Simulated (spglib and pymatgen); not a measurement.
```cif
data_O16Se4V4
_chemical_formula_sum 'V4 Se4 O16'
_space_group_name_H-M_alt 'P21/c'
_space_group_IT_number 14
_space_group_name_Hall '-P 2ybc'
_cell_length_a 3.90758
_cell_length_b 9.82800
_cell_length_c 8.05751
_cell_angle_alpha 90.000
_cell_angle_beta 99.039
_cell_angle_gamma 90.000
loop_
_atom_site_label
_atom_site_type_symbol
_atom_site_symmetry_multiplicity
_atom_site_Wyckoff_symbol
_atom_site_fract_x
_atom_site_fract_y
_atom_site_fract_z
_atom_site_occupancy
V1 V 4 e 0.02043 0.00391 0.30444 1
Se1 Se 4 e 0.19209 0.79050 0.03252 1
O1 O 4 e 0.01757 0.37075 0.00322 1
O2 O 4 e 0.12801 0.66547 0.32569 1
O3 O 4 e 0.56090 0.49324 0.19552 1
O4 O 4 e 0.11687 0.38577 0.39647 1
```

**Question.** How many optical modes are there at Γ, of which symmetry, and which show in IR and Raman spectra?

**Answer.** Point group 2/m, 24 atoms in the primitive cell, 72 modes. Γ = 18Ag + 18Bg + 18Au + 18Bu. Acoustic: Au + 2Bu. IR active: 17Au + 16Bu. Raman active: 18Ag + 18Bg. Silent: none. (Labels as in phonopy's character tables, standard setting.)

Structure: Materials Project mp-28619, relaxed with DFT. (spglib and pymatgen; tolerance 0.01 Å.)
